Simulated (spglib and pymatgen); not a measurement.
This cell was written in a non-standard basis with a shifted origin.

```yaml
crystal:
  lattice:
    - [2.21126, 3.63953, 0.94679]
    - [-2.84286, -1.63575, 2.87659]
    - [9.85160, -9.69830, 4.22125]
  atoms:
    - { symbol: Cd, position: [0.24521, 0.96089, 0.40362] }
    - { symbol: Cd, position: [0.24521, 0.46089, 0.90362] }
    - { symbol: Hg, position: [0.74473, 0.71065, 0.65290] }
    - { symbol: Hg, position: [0.74473, 0.21065, 0.15290] }
    - { symbol: Se, position: [0.12048, 0.89853, 0.21653] }
    - { symbol: Se, position: [0.61908, 0.64783, 0.46443] }
    - { symbol: Se, position: [0.12048, 0.39853, 0.71653] }
    - { symbol: Se, position: [0.61908, 0.14783, 0.96443] }
```

Q: Find the space group, the conventional cell and the occupied Wyckoff positions.

A: Trigonal, point group 3m, Pearson symbol hR4; the primitive cell holds 4 atoms. Sites, in one of the equivalent choices of origin:

Space group R3m, hexagonal axes (No. 160); a = b = 4.363 Å, c = 21.350 Å, α = β = 90.00°, γ = 120.00°

| atom | site | symmetry | x | y | z |
|---|---|---|---|---|---|
| Cd | 3a | 3m | 0.0000 | 0.0000 | 0.4997 |
| Hg | 3a | 3m | 0.0000 | 0.0000 | 0.0001 |
| Se | 3a | 3m | 0.0000 | 0.0000 | 0.1258 |
| Se | 3a | 3m | 0.0000 | 0.0000 | 0.6244 |

Coordinates from mp-1226733 of the Materials Project (computed, not measured). Analysis: spglib and pymatgen, 0.01 Å.
